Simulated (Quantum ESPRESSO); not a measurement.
Worked example: self-consistent single point of BiSb (P1, 2 atoms in the cell) in Quantum ESPRESSO

Method: LDA (PZ), PSlibrary PAW (LDA) pseudopotentials (plane waves; Quantum ESPRESSO).

The input file:

```fortran
&control
 calculation = 'scf',
 prefix = 'scf',
 outdir = './work',
 pseudo_dir = './',
 tprnfor = .true.,
 tstress = .true.,
/
&system
 ibrav = 0,
 nat = 2,
 ntyp = 2,
 ecutwfc = 50,
 ecutrho = 500,
 occupations = 'smearing',
 smearing = 'gaussian',
 degauss = 0.019992,
/
&electrons
 conv_thr = 1.0e-11,
 mixing_beta = 0.5,
/
ATOMIC_SPECIES
Sb   121.7600  Sb.pz-n-kjpaw_psl.1.0.0.UPF
Bi   208.9804  Bi.pz-dn-kjpaw_psl.1.0.0.UPF
CELL_PARAMETERS angstrom
   2.226295000     1.285352000     3.975150000
  -2.226295000     1.285352000     3.975150000
   0.000000000    -2.570704000     3.975150000
ATOMIC_POSITIONS crystal
Sb    0.750336000    0.799882000    0.775069000
Bi    0.249651000    0.200105000    0.224918000
K_POINTS automatic
6 6 6  0 0 0
```

The program printed (abridged):

```
     file Sb.pz-n-kjpaw_psl.1.0.0.UPF: wavefunction(s)  5S renormalized
     file Bi.pz-dn-kjpaw_psl.1.0.0.UPF: wavefunction(s)  6P 5D renormalized
     G-vector sticks info
     --------------------
     sticks:   dense  smooth     PW     G-vecs:    dense   smooth      PW
     Sum        2629    1057    325                86861    21987    3751

     bravais-lattice index     =            0
     lattice parameter (alat)  =       8.9459  a.u.
     unit-cell volume          =     460.5812 (a.u.)^3
     number of atoms/cell      =            2
     number of atomic types    =            2
     number of electrons       =        20.00
     number of Kohn-Sham states=           14
     kinetic-energy cutoff     =      50.0000  Ry
     charge density cutoff     =     500.0000  Ry
     scf convergence threshold =      1.0E-11
     mixing beta               =       0.5000
     number of iterations used =            8  plain     mixing
     Exchange-correlation= SLA  PZ   NOGX NOGC
                           (   1   1   0   0   0   0   0)

     crystal axes: (cart. coord. in units of alat)
               a(1) = (   0.470282   0.271518   0.839710 )
               a(2) = (  -0.470282   0.271518   0.839710 )
               a(3) = (   0.000000  -0.543035   0.839710 )

     reciprocal axes: (cart. coord. in units 2 pi/alat)
               b(1) = (  1.063191  0.613834  0.396962 )
               b(2) = ( -1.063191  0.613834  0.396962 )
               b(3) = (  0.000000 -1.227668  0.396962 )

     ./Sb.pz-n-kjpaw_psl.1.0.0.UPF
     Pseudo is Projector augmented-wave + core cor, Zval =  5.0
     Shape of augmentation charge: PSQ
     Using radial grid of 1243 points,  6 beta functions with:
     Q(r) pseudized with 0 coefficients

     ./Bi.pz-dn-kjpaw_psl.1.0.0.UPF
     Pseudo is Projector augmented-wave + core cor, Zval = 15.0
     Shape of augmentation charge: PSQ
     Using radial grid of 1283 points,  6 beta functions with:
     Q(r) pseudized with 0 coefficients

     atomic species   valence    mass     pseudopotential
     Sb                5.00   121.76000     Sb( 1.00)
     Bi               15.00   208.98040     Bi( 1.00)

     No symmetry found

   Cartesian axes

     site n.     atom                  positions (alat units)
         1        Sb     tau(   1) = (  -0.0233006   0.0000217   1.9525668  )
         2        Bi     tau(   2) = (   0.0233006  -0.0000217   0.5665305  )

     number of k points=   112  Gaussian smearing, width (Ry)=  0.0200

     Number of k-points >= 100: set verbosity='high' to print them.

     Dense  grid:    86861 G-vectors     FFT dimensions: (  64,  64,  64)

     Smooth grid:    21987 G-vectors     FFT dimensions: (  45,  45,  45)

     Initial potential from superposition of free atoms

     starting charge      19.9988, renormalised to      20.0000

     Self-consistent Calculation

     iteration #  1     ecut=    50.00 Ry     beta= 0.50
     Davidson diagonalization with overlap
     ethr =  1.00E-02,  avg # of iterations =  5.8

     Threshold (ethr) on eigenvalues was too large:
     Diagonalizing with lowered threshold

     Davidson diagonalization with overlap
     ethr =  6.72E-05,  avg # of iterations =  5.3

     total energy              =   -1220.19741511 Ry
     estimated scf accuracy    <       0.01317649 Ry

     iteration #  2     ecut=    50.00 Ry     beta= 0.50
     Davidson diagonalization with overlap
     ethr =  6.59E-05,  avg # of iterations =  2.0

     total energy              =   -1220.19895298 Ry
     estimated scf accuracy    <       0.00264307 Ry

     iteration #  3     ecut=    50.00 Ry     beta= 0.50
     Davidson diagonalization with overlap
     ethr =  1.32E-05,  avg # of iterations =  1.9

     total energy              =   -1220.19919901 Ry
     estimated scf accuracy    <       0.00046502 Ry

   [... 5 blocks of this kind left out ...]

     iteration #  9     ecut=    50.00 Ry     beta= 0.50
     Davidson diagonalization with overlap
     ethr =  2.75E-12,  avg # of iterations =  2.8

     total energy              =   -1220.19923718 Ry
     estimated scf accuracy    <          4.9E-11 Ry

     iteration # 10     ecut=    50.00 Ry     beta= 0.50
     Davidson diagonalization with overlap
     ethr =  2.43E-13,  avg # of iterations =  2.9

     End of self-consistent calculation

     Number of k-points >= 100: set verbosity='high' to print the bands.

     the Fermi energy is     7.5034 ev

!    total energy              =   -1220.19923718 Ry
     estimated scf accuracy    <          3.1E-12 Ry
     smearing contrib. (-TS)   =      -0.00055300 Ry
     internal energy E=F+TS    =   -1220.19868417 Ry

     The total energy is F=E-TS. E is the sum of the following terms:
     one-electron contribution =     -62.56252677 Ry
     hartree contribution      =      43.89007193 Ry
     xc contribution           =     -44.38291664 Ry
     ewald contribution        =    -105.68026560 Ry
     one-center paw contrib.   =   -1051.46304710 Ry

     convergence has been achieved in  10 iterations

     Forces acting on atoms (cartesian axes, Ry/au):

     atom    1 type  1   force =     0.04015932    0.00825553   -0.04316726
     atom    2 type  2   force =    -0.04015932   -0.00825553    0.04316726

     Total force =     0.084194     Total SCF correction =     0.000004

          total   stress  (Ry/bohr**3)                   (kbar)     P=       -0.35
   0.00003447   0.00017430  -0.00026085            5.07       25.64      -38.37
   0.00017430  -0.00002045  -0.00004168           25.64       -3.01       -6.13
  -0.00026085  -0.00004168  -0.00002116          -38.37       -6.13       -3.11

   JOB DONE.
```

The run converged in 10 iterations.

The starting cell comes from a database of computed structures (which also holds hypothetical and non-ambient phases and stackings), without a prior relaxation at this level. Its atoms were displaced at random from the sites of space group no. 160. Forces in this geometry exceed 1 eV/Å. The run gives no clean gap (levels at the Fermi energy touch, overlap or are partly filled at this smearing), which alone does not show that the compound is a metal.

Cost on one core of a shared machine: roughly 90 s.
